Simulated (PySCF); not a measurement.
Gas-phase reaction: 2 NH₂ + 2 C₄H₈ (cyclic) = 2 (CH₃)₃N + C₂H₂ (acetylene)

Method: PySCF energies plus ideal-gas RRHO corrections (1 bar). † marks an energy on the PBE0/def2-TZVP geometry and frequencies; other levels use their own. 6-31G* has spherical d functions here. Open shells (unrestricted): NH₂ (multiplicity 2); the rest are closed-shell singlets. B3LYP is the form with VWN-RPA correlation. The harmonic model lacks anharmonicity and excited electronic states, which grow with temperature; levels with a mode under 35 cm⁻¹ are left out. Internal rotation in (CH₃)₃N is treated as a harmonic vibration of one conformer, which makes the entropy rough.

```csv
level,"ΔE electronic, kJ","ΔH°(298 K), kJ","ΔS°(298 K), J/K","ΔG°(600 K), kJ"
B3LYP/6-31G*,-272,-253,-141,-170
HF/6-31G*,-123,-102,-144,-16
HF/def2-TZVP†,-121,-105,-139,-23
M06-2X/def2-TZVP†,-287,-271,-139,-189
PBE0/def2-QZVP†,-214,-198,-139,-115
r2SCAN/def2-TZVP†,-229,-213,-139,-130
LDA/def2-TZVP†,-334,-318,-139,-236
ωB97M-V/def2-TZVP†,-258,-242,-139,-159
```
ΔH° is lowest at LDA/def2-TZVP† and highest at HF/6-31G*. No reference value is set beside these.
